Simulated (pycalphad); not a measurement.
All values are pycalphad results on the COST 507 light-alloy database (1999) (1 atm), not direct measurements. The data set is of 1999 and partly superseded. Amounts are mole fractions of atoms. Kinetics are ignored, which matters at the lower temperatures.

Task: Give the equilibrium state of Al-0.29Cu-0.6Li (at.%) at 550 K.

Result: fcc, fraction 0.995, with 0.12 Cu, 0.56 Li at.%; ALCULI_TB, fraction 0.005, with 32.0 Cu, 8.0 Li at.%.

Task: Give the equilibrium state of Al-0.29Cu-0.6Li (at.%) at 425 K.

Result: fcc, fraction 0.989, with 0.01 Cu, 0.32 Li at.%; ALCULI_T1, fraction 0.011, with 25.0 Cu, 25.0 Li at.%.

Database names, with the compositions (at.%) that they take in these runs: ALCULI_TB: Al 60 Cu 32 Li 8; ALCULI_T1: Al 50 Cu 25 Li 25.
